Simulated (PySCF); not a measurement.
Input for PySCF: R-B3LYP/LANL2DZ on CH3Cl (SMILES CCl).

```python
from pyscf import gto, scf, dft, mp
from pyscf.data.elements import chemcore

mol = gto.M(
    atom='''
    C    -0.53613394   -0.74342563    3.83314807
    Cl   -0.53320458    0.99395883    3.37559184
    H    -0.54066501   -1.32820255    2.91836115
    H     0.35818751   -0.94166853    4.41577112
    H    -1.42764623   -0.93715070    4.42159179
    ''',
    basis='lanl2dz',
    ecp={'Cl': 'lanl2dz'},
    charge=0, spin=0, verbose=3, max_memory=1800)
mf = dft.RKS(mol, xc='b3lyp')
mf.conv_tol = 1e-8
mf.max_cycle = 100
mf.kernel()
if not mf.converged:
    mf = mf.newton().run(mf.mo_coeff, mf.mo_occ)
```

Problem. Give the final energy of this run.

Solution. -54.8468 hartree.
